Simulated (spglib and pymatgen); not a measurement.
Data:

```
CELL_PARAMETERS angstrom
      8.04285     0.00000     0.00000
      0.00000     8.04285     0.00000
      0.00000     0.00000     3.92048
ATOMIC_POSITIONS crystal
  Nd 0.67350 0.17350 0.50000
  Nd 0.32650 0.82650 0.50000
  Nd 0.82650 0.67350 0.50000
  Nd 0.17350 0.32650 0.50000
  In 0.00000 0.00000 0.00000
  In 0.50000 0.50000 0.00000
  Au 0.12665 0.62665 0.00000
  Au 0.87335 0.37335 0.00000
  Au 0.37335 0.12665 0.00000
  Au 0.62665 0.87335 0.00000
```

Question: Determine the space group and list the independent atoms.

Answer: Tetragonal, point group 4/mmm, Pearson symbol tP10; the primitive cell holds 10 atoms. Sites, in one of the equivalent choices of origin:

Space group P4/mbm (No. 127); a = b = 8.0428 Å, c = 3.9205 Å, α = β = γ = 90.00°

| atom | site | symmetry | x | y | z |
|---|---|---|---|---|---|
| Nd | 4h | m.2m | 0.1735 | 0.3265 | 0.5000 |
| In | 2a | 4/m.. | 0.0000 | 0.0000 | 0.0000 |
| Au | 4g | m.2m | 0.3733 | 0.1267 | 0.0000 |

The structure is the DFT-relaxed one (GGA, GGA+U or r2SCAN) of Materials Project entry mp-1205853. Analysis: spglib and pymatgen, 0.01 Å.
